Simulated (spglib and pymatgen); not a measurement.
Ti3VSn2(PO4)6: a form to analyse

Ti$_{3}$VSn$_{2}$(PO$_{4}$)$_{6}$: trigonal, a = 8.6193 Å, b = 8.6193 Å, c = 23.0773 Å, α = 90.00°, β = 90.00°, γ = 120.00°.

**Question.** Give the spacings of the planes (3 1 -2) and (2 2 -1) and the angle between them.

**Answer.** d(3 1 -2) = 2.038 Å, d(2 2 -1) = 2.145 Å, angle between normals 16.7°; both lie in the zone [3 -1 4].

**Question.** Give the spacings of the planes (-1 1 0) and (331) and the angle between them.

**Answer.** d(-1 1 0) = 7.465 Å, d(331) = 1.434 Å, angle between normals 90.0°; both lie in the zone [1 1 -6].

**Question.** Compute d for (2 -1 2) and (113) and their interplanar angle.

**Answer.** d(2 -1 2) = 4.037 Å, d(113) = 3.760 Å, angle between normals 54.6°; both lie in the zone [-5 -4 3].

Coordinates from mp-766224 of the Materials Project (computed, not measured). (spglib and pymatgen; tolerance 0.01 Å.)
